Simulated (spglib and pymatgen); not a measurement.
**LaIn in Pm-3m**

Space group Pm-3m (No. 221); a = 3.954 Å, b = 3.954 Å, c = 3.954 Å, α = 90.00°, β = 90.00°, γ = 90.00°

```json
[
 {"atom": "La", "site": "1b", "symmetry": "m-3m", "x": "0.5000", "y": "0.5000", "z": "0.5000"},
 {"atom": "In", "site": "1a", "symmetry": "m-3m", "x": "0.0000", "y": "0.0000", "z": "0.0000"}
]
```

In a 2×2×2 supercell of the conventional cell, repeated periodically, the In atom at (0.0000, 0.0000, 0.0000) of the first cell is replaced by Sc; no atom relaxes.

Task: Give the symmetry of the changed crystal and its independent sites.

Result: Cubic, point group m-3m (order 48, from 48), Pearson symbol cP16. Sites in one of the equivalent settings:

Space group Pm-3m (No. 221); a = 7.908 Å, b = 7.908 Å, c = 7.908 Å, α = 90.00°, β = 90.00°, γ = 90.00°

| atom | site | symmetry | x | y | z |
|---|---|---|---|---|---|
| La | 8g | .3m | 0.2500 | 0.2500 | 0.2500 |
| Sc | 1a | m-3m | 0.0000 | 0.0000 | 0.0000 |
| In | 3d | 4/mm.m | 0.0000 | 0.0000 | 0.5000 |
| In | 3c | 4/mm.m | 0.0000 | 0.5000 | 0.5000 |
| In | 1b | m-3m | 0.5000 | 0.5000 | 0.5000 |

Structure: Materials Project mp-20582, relaxed with DFT. By spglib and pymatgen, symprec 0.01 Å.
